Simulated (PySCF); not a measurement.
Gas-phase reaction: 2 WF₅OH + 4 O = 2 WO₃ + H₂ + 5 F₂

Energies from PySCF, thermal terms from the rigid-rotor harmonic-oscillator model, ideal gas at 1 bar. † marks an energy on the PBE0/def2-TZVP geometry and frequencies. CCSD(T) freezes the core. Open shells (unrestricted): O (multiplicity 3, electronic degeneracy 9); the rest are closed-shell singlets. Spin-orbit splitting is ignored; it lowers the true energy and changes the entropy of O. B3LYP is the form with VWN-RPA correlation. W: scalar-relativistic def2 core potential, no spin-orbit coupling. WF₅OH: computed as isolated molecules; such fragments, hydroxides, amides, oligomers or adducts are transient or little studied in the gas. CCSD(T) isn't extrapolated to the basis-set limit. The harmonic model lacks anharmonicity and excited electronic states, which grow with temperature; levels with a mode under 35 cm⁻¹ are left out. Soft modes under 120 cm⁻¹ make the harmonic entropy rough for WF₅OH. Warning, large T1 diagnostic: WF₅OH, WO₃ (CCSD(T)/def2-SVP†).

ΔH° and ΔS° at 298 K: B3LYP/def2-TZVP† 1789 kJ, 278 J/K; CCSD(T)/def2-SVP† 1877 kJ, 278 J/K; M06-2X/def2-TZVP† 1896 kJ, 278 J/K.

Problem. With the heat capacities included, give log10 K (1 bar) at 500, 600, 1200, 1400, 2000 K from B3LYP/def2-TZVP†, CCSD(T)/def2-SVP†, M06-2X/def2-TZVP†.

Solution. 
```csv
T (K),B3LYP/def2-TZVP†,CCSD(T)/def2-SVP†,M06-2X/def2-TZVP†
500,-172.8,-181.9,-183.9
600,-141.9,-149.5,-151.1
1200,-65.4,-69.2,-70.0
1400,-54.6,-57.9,-58.6
2000,-35.5,-37.8,-38.3
```
